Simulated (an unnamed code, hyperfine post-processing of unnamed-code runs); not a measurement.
# Na3Li3Mn2P2C2O14: working out a paramagnetic 7Li shift

A spin-polarised calculation (DFT, PBEsol+U, plane-wave PAW, default files (PAW set soft_2), collinear spin, scalar-relativistic; the unnamed code) with all Mn moments parallel (S = 2.5 each) puts a spin density ρ↑ − ρ↓ of 0.001829 e/Å³, counted along the moments, at one Li nucleus (1 Mn through links of 112° (1)). Take g = 2, spin-only moments and Θ = 0 K (a pure Curie law); γ/2π of 7Li is 16.5483 MHz/T.

**Task.** Find the contact field, the hyperfine constant and the contact shift at 320 K and 380 K, supposing that the crystal is a paramagnet with these local moments at both.

1. A spin density ρ_s carries a moment density μB ρ_s, and the contact field is B_c = (2μ₀/3) μB ρ_s. For 1 e/Å³ that is 7.769 T, so B_c = 0.01421 T.

2. With H = A S·I summed over the ions, A = γB_c/(2πS) = 16.5483 × 0.01421 / 2.5 = 0.0941 MHz.

3. In a field B0 the paramagnet reaches only a fraction of saturation, M/M_sat = g μB (S + 1) B0 / [3 k_B (T − Θ)]. At 320 K this is 4.8979e-03 per tesla, or 3.45 % at 7.05 T.

4. The shift is that fraction of B_c over B0, so B0 drops out: δ = 0.01421 × 4.8979e-03 × 10⁶ = 70 ppm at 320 K.

5. At 380 K it scales by (320 − Θ)/(380 − Θ) = 0.842, to 59 ppm.

6. The sign says that the spin at the nucleus is parallel to the Mn moments, as where half-filled orbitals delocalise onto the site. Over this level and the 2 others of the session's ladder with the same moment and an open gap (any hybrids aside), the field runs from 0.0133 to 0.0193 T. Orbital and pseudocontact parts are not included.

Wall times in the study that this comes from, which may hold more runs than are used here (unnamed code, Na3Li3Mn2P2C2O14, 26 atoms, cutoff 420 eV), all on 8 threads of Arm Neoverse V1, shared host:

| run | level | k-mesh | runs | wall time |
| --- | --- | --- | --- | --- |
| relaxation of atoms and fields at the nuclei | PBEsol+U, spin-polarised | 4×3×2 | 1 | 2 min |
| SCF and fields at the nuclei | PBEsol+U, spin-polarised | 4×3×3 | 4 | 35 to 44 s each |
| SCF and fields at the nuclei | PBEsol, spin-polarised | 4×3×3 | 1 | 35 s |
| SCF and fields at the nuclei (altered settings) | PBEsol+U, spin-polarised | 2×2×2 | 1 | 9.5 s |

[Hosts, paths, dates, database ids (printed as entryN), source tags and the programs' standing remarks are cut or masked in the printed files.]
